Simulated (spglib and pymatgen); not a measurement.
Zr$_{6}$CoSn$_{2}$ in P-62m

Space group P-62m (No. 189); a = 7.9798 Å, b = 7.9798 Å, c = 3.4957 Å, α = 90.00°, β = 90.00°, γ = 120.00°

```
atom  site  symmetry       x       y       z
----  ----  --------  ------  ------  ------
Zr      3g       m2m  0.7604  0.7604  0.5000
Zr      3f       m2m  0.0000  0.6030  0.0000
Co      1a      -62m  0.0000  0.0000  0.0000
Sn      2d      -6..  0.3333  0.6667  0.5000
```

In a 2×2×2 supercell of the conventional cell, repeated periodically, the Co atom at (0.0000, 0.0000, 0.0000) of the first cell is removed; no atom relaxes.

Q: Which space group has the crystal after this change?

A: Hexagonal, point group -6m2 (order 12, from 12), Pearson symbol hP71. Sites in one of the equivalent settings:

Space group P-62m (No. 189); a = 15.9595 Å, b = 15.9595 Å, c = 6.9914 Å, α = 90.00°, β = 90.00°, γ = 120.00°

| atom | site | symmetry | x | y | z |
|---|---|---|---|---|---|
| Zr | 6i | ..m | 0.8802 | 0.8802 | 0.2500 |
| Zr | 12l | 1 | 0.1198 | 0.5000 | 0.2500 |
| Zr | 6i | ..m | 0.3802 | 0.3802 | 0.2500 |
| Zr | 3f | m2m | 0.0000 | 0.3015 | 0.0000 |
| Zr | 3g | m2m | 0.6985 | 0.6985 | 0.5000 |
| Zr | 6j | m.. | 0.3015 | 0.5000 | 0.0000 |
| Zr | 6k | m.. | 0.3015 | 0.5000 | 0.5000 |
| Zr | 3f | m2m | 0.1985 | 0.1985 | 0.0000 |
| Zr | 3g | m2m | 0.1985 | 0.1985 | 0.5000 |
| Co | 1b | -62m | 0.0000 | 0.0000 | 0.5000 |
| Co | 3f | m2m | 0.0000 | 0.5000 | 0.0000 |
| Co | 3g | m2m | 0.5000 | 0.5000 | 0.5000 |
| Sn | 12l | 1 | 0.1667 | 0.3333 | 0.2500 |
| Sn | 4h | 3.. | 0.3333 | 0.6667 | 0.2500 |

Structure: Materials Project mp-1206072, relaxed with DFT. Analysis: spglib and pymatgen, 0.01 Å.
